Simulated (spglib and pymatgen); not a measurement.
# YInCu4 structure problem

```yaml
crystal:
  lattice:
    - [0.00000, 3.58896, 3.58896]
    - [3.58896, 0.00000, 3.58896]
    - [3.58896, 3.58896, 0.00000]
  atoms:
    - { symbol: Y, position: [0.00000, 0.00000, 0.00000] }
    - { symbol: In, position: [0.25000, 0.25000, 0.25000] }
    - { symbol: Cu, position: [0.62467, 0.12599, 0.62467] }
    - { symbol: Cu, position: [0.62467, 0.62467, 0.12599] }
    - { symbol: Cu, position: [0.62467, 0.62467, 0.62467] }
    - { symbol: Cu, position: [0.12599, 0.62467, 0.62467] }
```

### Question
Compute the reciprocal basis b1, b2, b3 (a_i·b_j = 2π δ_ij).

### Answer
rows in 1/Å:
```
-0.8753   0.8753   0.8753
 0.8753  -0.8753   0.8753
 0.8753   0.8753  -0.8753
```

Zone volume 2.683 Å⁻³.

### Question
Reduce the Γ-centred 11×11×11 Monkhorst–Pack mesh by symmetry and time reversal: how many points are left?

### Answer
56 of 1331.

Coordinates from mp-1071645 of the Materials Project (computed, not measured). (spglib and pymatgen; tolerance 0.01 Å.)
